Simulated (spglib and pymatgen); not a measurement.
# Lu5(Si5Ir2)2: a form to analyse

An unreduced description of a crystal follows.

```
CELL_PARAMETERS angstrom
     10.70647    -7.30559     2.34226
     -2.22299    17.38052    -2.22960
      8.41437    -7.15048     5.83666
ATOMIC_POSITIONS crystal
  Ir 0.09446 0.88251 0.79697
  Ir 0.09446 0.60829 0.24853
  Ir 0.09446 0.61791 0.75815
  Ir 0.09446 0.38251 0.28735
  Ir 0.09446 0.10829 0.28735
  Ir 0.09446 0.34369 0.75815
  Ir 0.09446 0.84369 0.24853
  Ir 0.09446 0.11791 0.79697
  Lu 0.59446 0.53718 0.02275
  Lu 0.59446 0.68902 0.67459
  Lu 0.59446 0.97864 0.02275
  Lu 0.59446 0.03718 0.37091
  Lu 0.59446 0.74756 0.02275
  Lu 0.59446 0.18902 0.02275
  Lu 0.59446 0.47864 0.25383
  Lu 0.09446 0.86310 0.02275
  Lu 0.59446 0.24756 0.79167
  Lu 0.09446 0.36310 0.02275
  Si 0.59446 0.35950 0.36432
  Si 0.09446 0.06426 0.05877
  Si 0.09446 0.16194 0.65645
  Si 0.09446 0.66194 0.98673
  Si 0.09446 0.42917 0.52275
  Si 0.09446 0.29703 0.52275
  Si 0.59446 0.86670 0.37152
  Si 0.09446 0.56426 0.38905
  Si 0.59446 0.01793 0.68118
  Si 0.09446 0.92917 0.65489
  Si 0.59446 0.70827 0.36432
  Si 0.59446 0.51793 0.67398
  Si 0.09446 0.02824 0.38905
  Si 0.09446 0.19796 0.05877
  Si 0.59446 0.20827 0.37152
  Si 0.09446 0.79703 0.39061
  Si 0.59446 0.36670 0.68118
  Si 0.09446 0.52824 0.98673
  Si 0.59446 0.85950 0.67398
  Si 0.09446 0.69796 0.65645
```

Task: Reduce this cell to its standard setting and name the space group.

Result: Tetragonal, point group 4/mmm, Pearson symbol tP38; the primitive cell holds 38 atoms. Sites, in one of the equivalent choices of origin:

Space group P4/mbm (No. 127); a = 12.4899 Å, b = 12.4899 Å, c = 4.1819 Å, α = 90.00°, β = 90.00°, γ = 90.00°

```json
[
 {"atom": "Lu", "site": "2a", "symmetry": "4/m..", "x": "0.0000", "y": "0.0000", "z": "0.0000"},
 {"atom": "Lu", "site": "4h", "symmetry": "m.2m", "x": "0.1741", "y": "0.3259", "z": "0.5000"},
 {"atom": "Lu", "site": "4h", "symmetry": "m.2m", "x": "0.3845", "y": "0.1155", "z": "0.5000"},
 {"atom": "Si", "site": "4g", "symmetry": "m.2m", "x": "0.0661", "y": "0.4339", "z": "0.0000"},
 {"atom": "Si", "site": "8i", "symmetry": "m..", "x": "0.2012", "y": "0.1651", "z": "0.0000"},
 {"atom": "Si", "site": "8j", "symmetry": "m..", "x": "0.0036", "y": "0.1548", "z": "0.5000"},
 {"atom": "Ir", "site": "8i", "symmetry": "m..", "x": "0.0194", "y": "0.2452", "z": "0.0000"}
]
```

Coordinates from mp-542170 of the Materials Project (computed, not measured). Analysis: spglib and pymatgen, 0.01 Å.
